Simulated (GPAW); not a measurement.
Consider rock-salt (TiN)1-x(TiC)x, x = 0.125.

```xyz
16
Lattice="0.0000 4.2510 4.2510 4.2510 0.0000 4.2510 4.2510 4.2510 0.0000" Properties=species:S:1:pos:R:3 pbc="T T T"
Ti    4.2492    0.0052    4.2529
N     2.1233    4.2534    4.2516
Ti    6.3765    6.3781    8.4875
N     4.2494    6.3793    4.2527
Ti    6.3772    8.4879    6.3780
N     4.2509    4.2544    6.3782
Ti    4.2673    6.3804    6.3780
C     6.3768    6.3799    6.3781
Ti    8.4850    6.3776    6.3792
N     2.1253    2.1282    2.1265
Ti    6.3735    4.2700    6.3751
N     4.2501    4.2538    2.1264
Ti    6.3750    6.3809    4.2687
N     4.2498    2.1289    4.2530
Ti    4.2490    4.2519    4.2508
N     6.3748    4.2535    4.2519
```

Absorber: atom 3, with 1 C at 2.11 Å, 4 N at 2.12 Å and 1 N at 2.14 Å (octahedral). Method: GPAW, PBE, excited-electron core hole (neutral cell), 16-atom cell with 6.0 Å between holes, 6×6×6 k points, dipole transitions, Gaussian full width 0.94 eV up to 4 eV, rising linearly to 3.5 eV at 25 eV.

Predict the near-edge structure at the Ti K edge.

Main maxima up to 29 eV above the zero (height): 4.3 eV (0.52), 8.9 eV (0.81) and 17.0 eV (2.56). A K edge sees empty p states. The first eV above the zero hold little dipole weight, as the lowest empty bands are of d character; the main edge, of 4p character, rises through 0.6 near 8 eV above the zero. The total-energy difference is 4984.00 eV. One term is added: -22.82 eV, since the hole is spin-paired here and a spin-polarised one costs that much less in the free atom (computed apart). The photon energy is then 4961.18 eV. The tabulated edge of the element is 4966 eV. The functional leaves an error of a few eV in such absolute values.

The Ti K spectrum (energy from the lowest empty level; intensity scaled to a mean of 1 over the first 20 eV):

```
E (eV)  isotropic  ε ∥ x  ε ∥ z
 -2.00       0.00   0.00   0.00
 -1.25       0.00   0.00   0.00
 -0.50       0.00   0.00   0.01
  0.25       0.03   0.02   0.04
  1.00       0.06   0.06   0.07
  1.75       0.13   0.12   0.13
  2.50       0.18   0.15   0.26
  3.25       0.19   0.16   0.24
  4.00       0.47   0.43   0.54
  4.75       0.45   0.40   0.55
  5.50       0.20   0.17   0.26
  6.25       0.14   0.14   0.13
  7.00       0.31   0.33   0.27
  7.75       0.61   0.65   0.51
  8.50       0.79   0.87   0.63
  9.25       0.80   0.87   0.67
 10.00       0.76   0.77   0.73
 10.75       0.78   0.77   0.79
 11.50       0.96   1.00   0.90
 12.25       1.31   1.38   1.16
 13.00       1.53   1.58   1.43
 13.75       1.58   1.59   1.56
 14.50       1.66   1.68   1.63
 15.25       1.89   1.94   1.79
 16.00       2.25   2.34   2.06
 16.75       2.53   2.64   2.32
 17.50       2.45   2.52   2.32
 18.25       2.01   2.02   2.01
 19.00       1.52   1.49   1.60
 19.75       1.21   1.16   1.30
 20.50       1.06   1.03   1.12
 21.25       0.97   0.95   0.99
 22.00       0.88   0.88   0.88
 22.75       0.80   0.81   0.79
 23.50       0.75   0.76   0.73
 24.25       0.72   0.73   0.70
 25.00       0.74   0.75   0.72
 25.75       0.81   0.82   0.79
 26.50       0.93   0.94   0.92
 27.25       1.09   1.09   1.09
 28.00       1.23   1.22   1.25
 28.75       1.31   1.29   1.34
 29.50       1.33   1.31   1.37
```

Quadrupole 1s→3d transitions, which feed the pre-edge, are not in the dipole spectrum. The holes are only 6.0 Å apart, so the shape is probably not converged with cell size; no larger cell was run here.

Measured cost of this study's runs, whether or not they are used above (GPAW, PBE, Ti8CN7, 16 atoms, cutoff 500 eV), all on 4 MPI ranks of Arm Neoverse V2, shared host:

| run | k-mesh | spectrum's k-mesh | empty bands | core hole | wall time |
| --- | --- | --- | --- | --- | --- |
| SCF | 4×4×4 | – | – | – | 1.8 min |
| core-level spectrum | 5×5×5 | 6×6×6 | 121 | XCH | 9.9 min |

[Banner, clock and machine lines of the logs are left out without a mark of their own.]

[Logs are printed without paths, hosts, clocks, repeated set-up lines and the standing remarks that a program may print on its own settings, such as how far it seeks lower states.]

[Hosts, paths, dates, database ids (printed as entryN), source tags and the programs' standing remarks are cut or masked in the printed files.]

[Lists of maxima count a maximum above −3 eV only where it reaches 4 % of the highest in the window and stands out from its surroundings by 2 % of it (1.5 % where it reaches 55 %); shoulders and weaker maxima are passed over, and of the rest the first, up to two pre-edge ones and the few strongest are named.]
